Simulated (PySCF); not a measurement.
Gas-phase reaction: 2 B(OH)3 + 4 B = 3 B2O + 3 H2O

Method: PySCF energies plus ideal-gas RRHO corrections (1 bar). S°(298 K) at PBE0/def2-TZVP differs from the NASA 1993 table for B2O (+19 J/mol/K); whether the harmonic model or the table's entry is off was not settled. † marks an energy on the PBE0/def2-TZVP geometry and frequencies; other levels use their own. CCSD(T) freezes the core. 6-31G* has spherical d functions here. Open shells (unrestricted): B (multiplicity 2, electronic degeneracy 6); the rest are closed-shell singlets. Spin-orbit splitting is ignored; it lowers the true energy and changes the entropy of B. B3LYP is the form with VWN-RPA correlation. CCSD(T) isn't extrapolated to the basis-set limit; its ΔH°(298 K) is -403.7 kJ in def2-SVP and -439.4 kJ in def2-TZVPP. The harmonic model lacks anharmonicity and excited electronic states, which grow with temperature; levels with a mode under 35 cm⁻¹ are left out. Strong static correlation: B2O. Internal rotation in B(OH)3 is treated as a harmonic vibration of one conformer, which makes the entropy rough. Soft modes under 120 cm⁻¹ make the harmonic entropy rough for B2O.

ΔH° and ΔS° at 298 K: B3LYP/def2-TZVP† -454 kJ, 152 J/K; CCSD(T)/def2-TZVPP† -439 kJ, 152 J/K; HF/6-31G* -245 kJ, 117 J/K; M06-2X/def2-TZVP† -463 kJ, 152 J/K.

With the heat capacities included, give log10 K (1 bar) at 600, 800, 1800, 2000, 2500 K from B3LYP/def2-TZVP†, CCSD(T)/def2-TZVPP†, HF/6-31G*, M06-2X/def2-TZVP†.


```
T (K)  B3LYP/def2-TZVP†  CCSD(T)/def2-TZVPP†  HF/6-31G*  M06-2X/def2-TZVP†
-----  ----------------  -------------------  ---------  -----------------
600                47.4                 46.2       27.5               48.3
800                37.5                 36.5       22.1               38.1
1800               20.2                 19.8       12.5               20.5
2000               18.8                 18.4       11.6               19.0
2500               16.1                 15.8       10.1               16.3
```
